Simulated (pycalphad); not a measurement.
An equivalent pycalphad script:

```python
from pycalphad import Database, equilibrium, calculate, variables as v
import numpy as np
db = Database('COST507.tdb')
comps = ['SN', 'ZR', 'VA']
phases = ['BCC_A2', 'BCT_A5', 'HCP_A3', 'LIQUID', 'OMEGA', 'SN2ZR', 'SN3ZR5', 'SNZR4']
eq = equilibrium(db, comps, phases, {v.X('ZR'): 0.5505, v.T: np.arange(2000, 499, -50), v.P: 101325, v.N: 1}, output=['HM', 'SM'])
```

Computed with pycalphad from the COST 507 light-alloy database (1999), at 1 atm. These are 1990s assessments: newer ones move some temperatures and phases. Amounts are mole fractions of atoms. Kinetics are ignored, which matters at the lower temperatures.

Results at three of the temperatures:

```
T = 1700.00 K, P = 101325 Pa, N = 1 mol of atoms
G = -201904 J/mol, H = -23897 J/mol, S = 104.71 J/(mol K)  (SER reference)
chemical potentials (J/mol): Sn -161265, Zr -235087
phase             fraction      x(Sn)      x(Zr)
SN3ZR5              0.7654     0.3750     0.6250
LIQUID              0.2346     0.6926     0.3074
```

```
T = 1300.00 K, P = 101325 Pa, N = 1 mol of atoms
G = -163808 J/mol, H = -54097 J/mol, S = 84.39 J/(mol K)  (SER reference)
chemical potentials (J/mol): Sn -117028, Zr -202005
phase             fraction      x(Sn)      x(Zr)
SN3ZR5              0.7446     0.3750     0.6250
SN2ZR               0.2554     0.6667     0.3333
```

```
T = 1150.00 K, P = 101325 Pa, N = 1 mol of atoms
G = -151449 J/mol, H = -59082 J/mol, S = 80.32 J/(mol K)  (SER reference)
chemical potentials (J/mol): Sn -108807, Zr -186268
phase             fraction      x(Sn)      x(Zr)
SN3ZR5              0.7446     0.3750     0.6250
SN2ZR               0.2554     0.6667     0.3333
```

Changes of the phase set, refined by bisection:

```tsv
T (°C)	phases above	phases below
1160.2	liquid + SN3ZR5	SN2ZR + SN3ZR5
```

Database names, with the compositions (at.%) that they take in these runs: SN3ZR5: Zr 62 Sn 38; SN2ZR: Sn 67 Zr 33.
